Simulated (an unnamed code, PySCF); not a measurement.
Gas-phase reaction in SMILES: COB(C)C [methoxy(dimethyl)borane] -> C[B]C + C[O] (the B-O bond at the site shown breaks; other sites are not compared here)
Geometries: B3LYP-D3(BJ)/def2-TZVP minima from the unnamed code, one conformer each, not searched for the lowest. Frequencies are from the unnamed code or PySCF.

Property: bond dissociation energy (enthalpy at 298 K, with B3LYP-D3(BJ) rigid-rotor harmonic-oscillator terms), in eV. Correlated levels leave the core frozen unless marked. UHF or UKS for open shells. No spin-orbit coupling. Non-relativistic. Basis-set limits of correlation are two-point, X^-3; Hartree-Fock from the larger set. The bracket is a focal-point correction in the basis named.

```
level                                                                 program  bond dissociation energy (eV)
-------------------------------------------------------------  --------------  -----------------------------
revPBE-D4/def2-TZVPD                                          unnamed + dftd4                              ?
B3LYP-D4/def2-TZVPD                                           unnamed + dftd4                           5.64
PBE0/def2-QZVPP                                                       unnamed                           5.59
B2GP-PLYP-D4/def2-TZVPD                                       unnamed + dftd4                           5.87
SCS-MP2/aug-cc-pVDZ                                                   unnamed                           5.90
CCSD/STO-3G                                                           unnamed                           6.29
RI-MP2/CBS(aug-cc-pVTZ,aug-cc-pVQZ)+[CCSD(T)-MP2]/aug-cc-pVTZ         unnamed                              ?
```

Fill in the missing entries.


- revPBE-D4/def2-TZVPD, bond dissociation energy (eV): 5.49
- RI-MP2/CBS(aug-cc-pVTZ,aug-cc-pVQZ)+[CCSD(T)-MP2]/aug-cc-pVTZ, bond dissociation energy (eV): 6.00
